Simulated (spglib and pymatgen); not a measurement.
## Rb(GeAs)₃: a form to analyse

Space group Pnma (No. 62); a = 10.2939 Å, b = 3.8919 Å, c = 19.4428 Å, α = 90.00°, β = 90.00°, γ = 90.00°

```tsv
atom	site	symmetry	x	y	z
Rb	4c	.m.	0.2190	0.2500	0.4598
Ge	4c	.m.	0.2956	0.2500	0.1612
Ge	4c	.m.	0.0761	0.7500	0.2564
Ge	4c	.m.	0.0255	0.2500	0.8657
As	4c	.m.	0.0591	0.2500	0.6359
As	4c	.m.	0.1066	0.2500	0.0847
As	4c	.m.	0.2249	0.2500	0.2819
```

Primitive lattice vectors (Å):
```
10.2939   0.0000   0.0000
 0.0000   3.8919   0.0000
 0.0000   0.0000  19.4428
```

Problem. Compute the reciprocal basis b1, b2, b3 (a_i·b_j = 2π δ_ij).

Solution. rows in 1/Å:
```
0.6104  0.0000  0.0000
0.0000  1.6144  0.0000
0.0000  0.0000  0.3232
```

Zone volume 0.3184 Å⁻³.

Problem. How many irreducible k-points remain of a Γ-centred 4×10×2 mesh, with time reversal?

Solution. 36 of 80.

Structure: Materials Project mp-1192510, relaxed with DFT. By spglib and pymatgen, symprec 0.01 Å.
